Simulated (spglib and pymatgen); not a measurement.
Space group Fm-3m (No. 225); a = b = c = 13.3538 Å, α = β = γ = 90.00°

```tsv
atom	site	symmetry	x	y	z
Sc	32f	.3m	0.1553	0.1553	0.1553
Sc	24e	4m.m	0.0000	0.0000	0.1988
Sc	32f	.3m	0.3830	0.3830	0.3830
Os	24d	m.mm	0.0000	0.2500	0.2500
Os	4b	m-3m	0.5000	0.5000	0.5000
Os	4a	m-3m	0.0000	0.0000	0.0000
```

Question: List the strongest reflections for Ag Kα radiation (λ = 0.560885 Å).

Answer: Simulated powder pattern, Ag Kα, λ = 0.560885 Å (kinematic, ideal powder, no thermal factors, no anomalous dispersion; the 30 strongest lines at most, above 1 %, up to 2θ = 30°):

```json
[
 {"2θ (°)": "8.34", "d (Å)": "3.855", "I/Imax (%)": "74", "hkl": "(222)"},
 {"2θ (°)": "9.64", "d (Å)": "3.338", "I/Imax (%)": "30", "hkl": "(400)"},
 {"2θ (°)": "11.81", "d (Å)": "2.726", "I/Imax (%)": "1.5", "hkl": "(422)"},
 {"2θ (°)": "12.53", "d (Å)": "2.570", "I/Imax (%)": "9.9", "hkl": "(511)+(333)"},
 {"2θ (°)": "13.65", "d (Å)": "2.361", "I/Imax (%)": "100", "hkl": "(440)"},
 {"2θ (°)": "14.27", "d (Å)": "2.257", "I/Imax (%)": "1.1", "hkl": "(531)"},
 {"2θ (°)": "14.48", "d (Å)": "2.226", "I/Imax (%)": "1.7", "hkl": "(600)+(442)"},
 {"2θ (°)": "16.02", "d (Å)": "2.013", "I/Imax (%)": "59", "hkl": "(622)"},
 {"2θ (°)": "16.73", "d (Å)": "1.927", "I/Imax (%)": "11", "hkl": "(444)"},
 {"2θ (°)": "18.57", "d (Å)": "1.739", "I/Imax (%)": "2.6", "hkl": "(731)+(553)"},
 {"2θ (°)": "19.34", "d (Å)": "1.669", "I/Imax (%)": "16", "hkl": "(800)"},
 {"2θ (°)": "20.53", "d (Å)": "1.574", "I/Imax (%)": "1.9", "hkl": "(660)+(822)"},
 {"2θ (°)": "20.96", "d (Å)": "1.542", "I/Imax (%)": "1.6", "hkl": "(555)+(751)"},
 {"2θ (°)": "21.10", "d (Å)": "1.532", "I/Imax (%)": "26", "hkl": "(662)"},
 {"2θ (°)": "21.65", "d (Å)": "1.493", "I/Imax (%)": "19", "hkl": "(840)"},
 {"2θ (°)": "23.11", "d (Å)": "1.400", "I/Imax (%)": "1.2", "hkl": "(931)"},
 {"2θ (°)": "23.75", "d (Å)": "1.363", "I/Imax (%)": "29", "hkl": "(844)"},
 {"2θ (°)": "24.12", "d (Å)": "1.342", "I/Imax (%)": "1.8", "hkl": "(933)+(771)"},
 {"2θ (°)": "25.09", "d (Å)": "1.291", "I/Imax (%)": "2.4", "hkl": "(951)+(773)"},
 {"2θ (°)": "25.21", "d (Å)": "1.285", "I/Imax (%)": "25", "hkl": "(10 2 2)+(666)"},
 {"2θ (°)": "27.49", "d (Å)": "1.180", "I/Imax (%)": "8.8", "hkl": "(880)"},
 {"2θ (°)": "28.78", "d (Å)": "1.129", "I/Imax (%)": "28", "hkl": "(10 6 2)"},
 {"2θ (°)": "29.19", "d (Å)": "1.113", "I/Imax (%)": "9.7", "hkl": "(884)+(12 0 0)"}
]
```

Structure: Materials Project mp-12305, relaxed with DFT. (spglib and pymatgen; tolerance 0.01 Å.)
